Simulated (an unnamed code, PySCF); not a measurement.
Gas-phase reaction in SMILES: CC(C)(C)[SiH3] [tert-butylsilane] → [SiH3] (SiH3) + C[C](C)C (the C-Si bond at the site shown breaks; other sites are not compared here)
Geometries: B3LYP-D3(BJ)/def2-TZVP minima from the unnamed code. Frequencies are from the unnamed code or PySCF.

Quantity: bond dissociation energy (enthalpy at 298 K, with B3LYP-D3(BJ) rigid-rotor harmonic-oscillator terms), in kcal/mol. Cores are frozen in the correlated levels unless marked. Open shells are spin-unrestricted. No spin-orbit coupling. No relativistic terms. CBS marks a two-point X^-3 extrapolation of the correlation energy; Hartree-Fock from the larger set. The bracket is a focal-point correction in the basis named.

RI-MP2/CBS(cc-pV(T+d)Z,cc-pV(Q+d)Z)+[CCSD(T)-MP2]/cc-pV(D+d)Z (unnamed code) gives 80.6 kcal/mol.

Task: Another calculation gave 70.7 kcal/mol. Which level was it?
A) wB97M-V/def2-TZVPD (unnamed code)
B) revPBE/def2-TZVPD (unnamed code)
C) CAM-B3LYP/def2-TZVPD (unnamed code)
D) wB97X/def2-TZVPD (unnamed code)

Result: C, CAM-B3LYP/def2-TZVPD (unnamed code). The others give 76.4 (wB97X), 79.6 (wB97M-V), 63.5 (revPBE) kcal/mol.
